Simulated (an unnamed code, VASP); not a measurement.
# Cross-check of Al3Au between VASP and the unnamed code

Wanted: the spread between two codes on one cell, functional and k mesh. The cell is taken from a series of runs on this material, whose earlier steps may have relaxed, scaled, displaced or heated it; both programs get it as it stands.

Method: plane waves, with VASP 6.6.1 beside it; PBE, in the unnamed code.

## 1. Set-up

The cell holds 24 atoms: 6 Au and 18 Al. Cell: a = 8.080 Å, b = 5.713 Å, c = 21.142 Å, α = 90.0°, β = 90.0°, γ = 90.0°. It derives from Al. As first built, before any earlier steps moved the atoms or strained the cell (in the runner's words): kind overlayer; added Au; how three quarters in the top layer, both faces. Vacuum lies along c.

Coordinates:

```cif
data_structure
_symmetry_space_group_name_H-M 'P 1'
_symmetry_Int_Tables_number 1
_cell_length_a 8.0800
_cell_length_b 5.7134
_cell_length_c 21.1418
_cell_angle_alpha 90.000
_cell_angle_beta 90.000
_cell_angle_gamma 90.000
_cell_volume 976.00
loop_
_atom_site_label
_atom_site_type_symbol
_atom_site_fract_x
_atom_site_fract_y
_atom_site_fract_z
_atom_site_occupancy
Au1 Au 0.99953 0.99949 0.65789 1
Au2 Au 0.49910 0.00087 0.65724 1
Au3 Au 0.99792 0.50087 0.65937 1
Au4 Au 0.25047 0.25051 0.34211 1
Au5 Au 0.75090 0.24913 0.34276 1
Au6 Au 0.25208 0.74913 0.34063 1
Al7 Al 0.50018 0.50278 0.66655 1
Al8 Al 0.24791 0.25345 0.60904 1
Al9 Al 0.75101 0.25296 0.60860 1
Al10 Al 0.24792 0.74766 0.60829 1
Al11 Al 0.75101 0.74829 0.60907 1
Al12 Al 0.00000 0.00000 0.53378 1
Al13 Al 0.50000 0.00000 0.53378 1
Al14 Al 0.00000 0.50000 0.53378 1
Al15 Al 0.50000 0.50000 0.53378 1
Al16 Al 0.25000 0.25000 0.46622 1
Al17 Al 0.75000 0.25000 0.46622 1
Al18 Al 0.25000 0.75000 0.46622 1
Al19 Al 0.75000 0.75000 0.46622 1
Al20 Al 0.00209 0.99655 0.39096 1
Al21 Al 0.49899 0.99704 0.39140 1
Al22 Al 0.00208 0.50234 0.39171 1
Al23 Al 0.49899 0.50171 0.39093 1
Al24 Al 0.74982 0.74722 0.33345 1
```

## 2. The unnamed code: single point, PBE

The unnamed code runs on its default PAW (the set named soft_2) files.

A single point takes one fixed geometry, so differences don't come from the geometry; what else differs is listed under the comparison.

input.yaml reads:

```yaml
crystal:
  lattice:
    - [8.08, 0.0, 0.0]
    - [0.0, 5.713422792, 0.0]
    - [0.0, 0.0, 21.14177849]
  atoms:
    - { symbol: Au, position: [-0.0004741326, -0.0005110504, 0.6578912752] }
    - { symbol: Au_h, position: [0.4991008617, 0.0008673258, 0.6572387698] }
    - { symbol: Au_h, position: [-0.0020834456, 0.500867344, 0.6593694375] }
    - { symbol: Al_h, position: [0.5001811119, 0.5027806561, 0.6665500421] }
    - { symbol: Al, position: [0.2479139507, 0.2534469403, 0.6090354594] }
    - { symbol: Al, position: [0.7510125869, 0.2529629333, 0.6086007225] }
    - { symbol: Al, position: [0.2479163819, 0.7476597324, 0.6082884584] }
    - { symbol: Al_h, position: [0.7510109589, 0.7482915761, 0.6090697626] }
    - { symbol: Al_h, position: [0.0, 0.0, 0.533780405] }
    - { symbol: Al, position: [0.5, 0.0, 0.533780405] }
    - { symbol: Al, position: [0.0, 0.5, 0.533780405] }
    - { symbol: Al, position: [0.5, 0.5, 0.533780405] }
    - { symbol: Al_h, position: [0.25, 0.25, 0.466219595] }
    - { symbol: Al, position: [0.75, 0.25, 0.466219595] }
    - { symbol: Al, position: [0.25, 0.75, 0.466219595] }
    - { symbol: Al, position: [0.75, 0.75, 0.466219595] }
    - { symbol: Al, position: [0.0020860493, -0.0034469403, 0.3909645406] }
    - { symbol: Al, position: [0.4989874131, -0.0029629333, 0.3913992775] }
    - { symbol: Al, position: [0.0020836181, 0.5023402676, 0.3917115416] }
    - { symbol: Al, position: [0.4989890411, 0.5017084239, 0.3909302374] }
    - { symbol: Au, position: [0.2504741326, 0.2505110504, 0.3421087248] }
    - { symbol: Au, position: [0.7508991383, 0.2491326742, 0.3427612302] }
    - { symbol: Au, position: [0.2520834456, 0.749132656, 0.3406305625] }
    - { symbol: Al, position: [0.7498188881, 0.7472193439, 0.3334499579] }
kpoints:
  mp_grid: { grid: [6, 8, 1] }
scf:
  occupations: { method: fermi_dirac, width: 0.05 }
  n_extra_bands: 18
hamiltonian:
  xc: pbe
  pseudopotentials: { kind: paw }
output:
  forces: true
  write_potential: true
  volumetric_format: []
  core_levels:
    shells: { Al_h: "2p", Au_h: "4f" }
    counted_from: fermi_level
    add_spin: false
```

The run is started by

```
dft run input.yaml --threads 4 --pin off --max-ram 14336MiB --backend cpu --events-out ev --progress --plain --runs-dir out
```

Numbers of over 12 decimals in the logs are rounded to 6 here.

What it wrote:

```text
scf.n_extra_bands = 18 over 84 filled bands (N_el = 168.0): the run solves 102 bands
Engine: dft, aarch64-unknown-linux-gnu
Pseudopotentials: kind: paw
Pseudopotential: Au, paw, valence charge 19, recommended cutoff 420 eV (normal), Au.paw
Pseudopotential: Al, paw, valence charge 3, recommended cutoff 420 eV (normal), Al.paw
Functional definition: PBE
  parameter kappa = 0.804
  parameter beta = 0.066725
  exchange = pbe_x(kappa = kappa, mu = beta*pi^2/3)
  correlation = pbe_c(beta = beta)
Crystal: 24 atoms, lattice volume = 975.999 Å³
Basis set: ecut = 420 eV, 19159 PW (Γ), exchange–correlation on 120×80×288 points (8 copies of the dense FFT grid, shifted against one another)
Bands: 102, of which v1, the nominal top of the filled ones, is band 84 counted from 1 (83 counted from 0)
Symmetry: 1 space group operations
Space group: P1 (ITA 1), of the structure as read, at distance tolerance 9.9e-5 Å
k-points: 26 of 48 (time reversal used)
Non-local potential: Au, projectors of the file, l = 0: 3, l = 1: 2, l = 2: 2, l = 3: 1
Non-local potential: Al, projectors of the file, l = 0: 2, l = 1: 2, l = 2: 1
PAW form: soft (Blöchl's): semilocal exchange-correlation on the pseudo side does not see the compensation charge
PAW one-centre angular grid: Au, 590 points (default); XC on 64 Gauss nodes
PAW one-centre angular grid: Al, 110 points (default); XC on 64 Gauss nodes
Initial density: superposition of atomic densities (neutral atoms: chi_scale 0, normalization atom), corrected by the library's trained network
Initial wavefunctions: pseudopotential atomic-orbital guess
Functional: x = pbe(κ = 0.804, μ = 0.219515), c = pbe(β = 0.066725)
SCF iter   1: F=—  HF=-88570.346113 eV  |F-HF|=—  |Δ(HF+E_count)|=         —  Δρ=2.28e-3  dr2=6.29e-1  ethr=1.77e-3  ⟨swp⟩=8.7  Hψ=13218  notcnv=0  defer=28
preconditioner: auto → LDOS  [metal: Δε(μ)=0.020 eV  Ē_g=6.311 eV  σ=0.050 eV  W_gap=0.10  n_scr=142 (ndim 8)  ℏωp=13.0 eV  f_vac=0.501  D(μ)=8.70/eV (n_scr^D=32)  β→1.0]
SCF iter   2: F=—  HF=-88570.301708 eV  |F-HF|=—  |Δ(HF+E_count)|=   4.44e-2  Δρ=1.25e-3  dr2=7.53e-2  ethr=3.75e-4  ⟨swp⟩=3.2  Hψ=3932  notcnv=0  defer=106
SCF iter   3: F=—  HF=-88570.294828 eV  |F-HF|=—  |Δ(HF+E_count)|=   6.88e-3  Δρ=3.83e-4  dr2=3.72e-3  ethr=4.48e-5  ⟨swp⟩=2.3  Hψ=4378  notcnv=0  defer=106
SCF iter   4: F=—  HF=-88570.294378 eV  |F-HF|=—  |Δ(HF+E_count)|=   4.50e-4  Δρ=1.16e-4  dr2=1.70e-4  ethr=2.21e-6  ⟨swp⟩=2.8  Hψ=4273  notcnv=0  defer=106
SCF iter   5: F=—  HF=-88570.294365 eV  |F-HF|=—  |Δ(HF+E_count)|=   1.27e-5  Δρ=1.99e-5  dr2=6.99e-6  ethr=1.01e-7  ⟨swp⟩=3.2  Hψ=5100  notcnv=0  defer=106
SCF iter   6: F=—  HF=-88570.294757 eV  |F-HF|=—  |Δ(HF+E_count)|=   3.91e-4  Δρ=7.86e-6  dr2=8.80e-7  ethr=4.16e-9  ⟨swp⟩=2.7  Hψ=4981  notcnv=0  defer=106
SCF iter   7: F=-88570.294757 eV  HF=-88570.294757 eV  |F-HF|=1.22e-7  |Δ(HF+E_count)|=   5.25e-7  Δρ=2.31e-6  dr2=7.90e-8  ethr=5.95e-11  ⟨swp⟩=25.0  Hψ=25826  notcnv=0
SCF 1 converged in 7 iterations: F = -88570.294757 eV  dr2 = 7.90e-8
  greatest PAW one-centre occupation: 1.000 electrons in one spin orbital (limit 2), on the Au atom at site 1 (counted from 0), in its partial waves of l = 0
WARN: The output density's exchange-correlation potential varies sharply where the density is thin. Do not read a vacuum level from v_tot or v_xc, or from such a field of the output density. On a cell that repeats whose density bears no net charge and no dipole along the vacuum's axis use v_es (v_loc + v_h of the components); under efield.dipole_correction with no amplitude use v_es + v_field, which holds any externa [...]
── core hole 1/6: 4f of Au_h 1 ──
── 4f of Au_h 1: 85.712 eV over the cell without the hole, in 10 iterations ──
── core hole 2/6: 4f of Au_h 2 ──
── 4f of Au_h 2: 85.487 eV over the cell without the hole, in 10 iterations ──
── core hole 3/6: 2p of Al_h 3 ──
── 2p of Al_h 3: 72.992 eV over the cell without the hole, in 10 iterations ──
── core hole 4/6: 2p of Al_h 7 ──
── 2p of Al_h 7: 73.219 eV over the cell without the hole, in 10 iterations ──
── core hole 5/6: 2p of Al_h 8 ──
── 2p of Al_h 8: 73.053 eV over the cell without the hole, in 10 iterations ──
── core hole 6/6: 2p of Al_h 12 ──
── 2p of Al_h 12: 73.053 eV over the cell without the hole, in 10 iterations ──
SCF converged after 7 iterations
Free energy (F): -88570.294757 eV
Harris-Foulkes:  -88570.294757 eV  (|F-HF|=1.22e-7)
Internal energy: -88570.222603 eV  (E = F + TS)
E sigma→0 (E₀):  -88570.258680 eV
Entropy (-TS):   -0.072154 eV (-3.006 meV/atom)
Fermi energy:    1.996321 eV
--- Per-component energies (eV) ---
  E_band       = -3565.279526
  E_kinetic    = 4025.873678
  E_local      = -72478.440026  (includes V_loc(G=0)·N_el)
  E_nonlocal   = 615.412735
  E_hartree    = 34332.989370
  E_xc         = -2078.303806
  E_vxc        = -2165.622693  (∫ρ·V_xc dr)
  E_paw        = -66645.530376  (= ΣΔE_a)
  E_vpaw       = -2228.461339  (= ΣTr[D̂ρ^β])
  E_aug_tail   = 0.008512  (compensation charges beyond the density's cutoff)
  E_ewald      = 13657.767309
  E_smearing   = -0.072154  (= −TS)
  E_closure    = -0.000000  (closes the sum)
  Σ components = -88570.294757   (vs F -88570.294757, Δ=0.00e0)
--- Forces (eV/Å), atoms counted from 1 ---
  atom   1  Au       0.00736095     0.02372589     0.02306608
  atom   2  Au_h     0.00974558    -0.00751351    -0.00504359
  atom   3  Au_h     0.01442242    -0.01812819    -0.03145856
  atom   4  Al_h     0.00172662    -0.02448504     0.03117802
  atom   5  Al       0.00000905     0.03662790     0.02862845
  atom   6  Al       0.00089587     0.03934712     0.07647763
  atom   7  Al      -0.00613315    -0.03759927     0.02748897
  atom   8  Al_h    -0.00001153    -0.03994426     0.04669086
  atom   9  Al_h     0.01380792     0.01903481    -0.68127251
  atom  10  Al      -0.04330723     0.00820763    -0.61582507
  atom  11  Al       0.02665231    -0.01208880    -0.69108602
  atom  12  Al      -0.01095945     0.00370846    -0.32343263
  atom  13  Al_h    -0.01380811    -0.01903426     0.68127088
  atom  14  Al       0.04330729    -0.00820789     0.61582436
  atom  15  Al      -0.02665228     0.01208822     0.69108528
  atom  16  Al       0.01095961    -0.00370817     0.32343128
  atom  17  Al      -0.00000952    -0.03662800    -0.02862788
  atom  18  Al      -0.00089451    -0.03934733    -0.07647660
  atom  19  Al       0.00613418     0.03759951    -0.02748885
  atom  20  Al       0.00001141     0.03994458    -0.04668976
  atom  21  Au      -0.00736078    -0.02372605    -0.02306678
  atom  22  Au      -0.00974584     0.00751362     0.00504679
  atom  23  Au      -0.01442209     0.01812883     0.03146065
  atom  24  Al      -0.00172645     0.02448574    -0.03117675
  max |Σ_I F_I| component: 4.27e-6 eV/Å
--- Band table (eV; the first three rows and the last of 26) ---
  k-point 0: bands = [... 80 lower, 1.0283, 1.0291, 1.5092, 1.5756, 1.6543, 1.8954, 2.5038, 2.5893, ... 14 higher]
  k-point 1: bands = [... 80 lower, 0.8439, 0.8955, 1.5899, 1.8656, 1.8937, 1.9514, 2.2247, 2.6992, ... 14 higher]
  k-point 2: bands = [... 80 lower, 1.0565, 1.1513, 1.7937, 2.0992, 2.4115, 2.5241, 2.5905, 2.8234, ... 14 higher]
  k-point 25: bands = [... 80 lower, 1.6941, 1.7356, 2.0000, 2.1296, 2.4139, 2.4163, 2.4234, 2.5159, ... 14 higher]
--- Core levels from the Fermi level (as output.core_levels.counted_from types it; a hole's nearest image at 5.7 Å) ---
  the holes have no spin, as output.core_levels.add_spin types it
  atom         alike  shell      binding/eV   shift/eV difference/eV images/eV   SCF
  Au_h 1           1     4f          85.712     +0.000        85.712         –    10
  Au_h 2           1     4f          85.487     -0.226        85.487         –    10
  Al_h 3           1     2p          72.992     +0.000        72.992         –    10
  Al_h 7           1     2p          73.219     +0.227        73.219         –    10
  Al_h 8           1     2p          73.053     +0.061        73.053         –    10
  Al_h 12          1     2p          73.053     +0.061        73.053         –    10
  the dataset of Au_h with a 4f hole: scattering error 0.003 eV; free atom: scalar-relativistic, large and small components
  the two lines of Au_h's 4f: 4f5/2 +2.084 eV and 4f7/2 -1.563 eV off its levels, 3 : 4 in strength
  the dataset of Al_h with a 2p hole: scattering error 0.001 eV (0.004 eV in the local channel); free atom: scalar-relativistic, large and small components
  the two lines of Al_h's 2p: 2p1/2 +0.276 eV and 2p3/2 -0.138 eV off its levels, 1 : 2 in strength
```

It took 16 min on 4 threads of Arm Neoverse V1, shared host; peak memory 3.4 GiB.

(Part 1 of 2 ends here.)

[Lines on the potential files, build, host, timing and source positions are cut from VASP's logs without a mark.]

[Logs are printed without paths, hosts, clocks, repeated set-up lines and the standing remarks that a program may print on its own settings, such as how far it seeks lower states.]

[Hosts, paths, dates, database ids (printed as entryN), source tags and the programs' standing remarks are cut or masked in the printed files.]

[VASP runs that did not converge can be left out without a line of their own.]
